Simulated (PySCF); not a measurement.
Gas-phase reaction: 2 SnH4 + F2 ⇌ 2 SnH3F + H2

Energies from PySCF (xtb for GFN2), thermal terms from the rigid-rotor harmonic-oscillator model, ideal gas at 1 bar. † marks an energy on the PBE0/def2-TZVP geometry and frequencies; other levels use their own. MP2 freezes the core. All species are closed-shell singlets. B3LYP is the form with VWN-RPA correlation. Sn: scalar-relativistic def2 core potential, no spin-orbit coupling. SnH3F: computed as isolated molecules; such fragments, hydroxides, amides, oligomers or adducts are transient or little studied in the gas. MP2 isn't extrapolated to the basis-set limit; its ΔH°(298 K) is -621.4 kJ in def2-SVP and -646.2 kJ in def2-TZVPP. The harmonic model lacks anharmonicity and excited electronic states, which grow with temperature; levels with a mode under 35 cm⁻¹ are left out.

| level | ΔE electronic, kJ | ΔH°(298 K), kJ | ΔS°(298 K), J/K | ΔG°(1800 K), kJ |
|---|---|---|---|---|
| B3LYP/def2-TZVP† | -617 | -616 | 1 | -632 |
| GFN2-xTB | -440 | -451 | 12 | -498 |
| M06-2X/def2-TZVP† | -675 | -675 | 1 | -691 |
| MP2/def2-SVP† | -622 | -621 | 1 | -638 |
| MP2/def2-TZVPP† | -647 | -646 | 1 | -663 |
| PBE/def2-SVP | -550 | -548 | 1 | -563 |
| PBE/def2-TZVP† | -591 | -590 | 1 | -607 |
| PBE0/def2-TZVP | -606 | -606 | 1 | -622 |
| r2SCAN/def2-TZVP† | -621 | -620 | 1 | -637 |
| ωB97M-V/def2-TZVP† | -617 | -616 | 1 | -633 |
| ωB97X-V/def2-TZVP† | -619 | -618 | 1 | -634 |
ΔH° is lowest at M06-2X/def2-TZVP† and highest at GFN2-xTB. No reference value is set beside these.
